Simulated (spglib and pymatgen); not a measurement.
The cell below is in an arbitrary setting: basis, origin, orientation and order of atoms are not standard.

```xyz
12
Lattice="-5.1130 2.0010 0.5097 7.9541 32.8554 10.4607 10.5452 32.3301 8.6870" Properties=species:S:1:pos:R:3 pbc="T T T"
Mo     9.4723    43.7707    13.2168
S      7.3902    29.4717     8.6956
S      7.1878    43.0678    12.9449
S      7.6011    39.3523    11.7919
S      6.6379    23.0041     6.6549
S      8.5571    32.2270     9.5842
S      2.6918    27.7604     8.0533
S      6.4355    36.6001    10.9042
S      8.3469    45.8045    13.8276
W      5.3140    38.6432    11.5179
W      5.5176    25.0502     7.2697
W      4.5656    32.1849     9.4802
```

Task: Find the space group, the conventional cell and the occupied Wyckoff positions.

Result: Trigonal, point group 3m, Pearson symbol hP12; the primitive cell holds 12 atoms. Sites, in one of the equivalent choices of origin:

Space group P3m1 (No. 156); a = 3.1836 Å, b = 3.1836 Å, c = 34.9537 Å, α = 90.00°, β = 90.00°, γ = 120.00°

```
atom  site  symmetry       x       y       z
----  ----  --------  ------  ------  ------
Mo      1a       3m.  0.0000  0.0000  0.0940
W       1a       3m.  0.0000  0.0000  0.4695
W       1b       3m.  0.3333  0.6667  0.2818
W       1b       3m.  0.3333  0.6667  0.6575
S       1a       3m.  0.0000  0.0000  0.3264
S       1a       3m.  0.0000  0.0000  0.7022
S       1b       3m.  0.3333  0.6667  0.0497
S       1b       3m.  0.3333  0.6667  0.4249
S       1b       3m.  0.3333  0.6667  0.1384
S       1b       3m.  0.3333  0.6667  0.5142
S       1a       3m.  0.0000  0.0000  0.2372
S       1a       3m.  0.0000  0.0000  0.6129
```

The structure is the DFT-relaxed one (GGA, GGA+U or r2SCAN) of Materials Project entry mp-1027273. (spglib and pymatgen; tolerance 0.01 Å.)
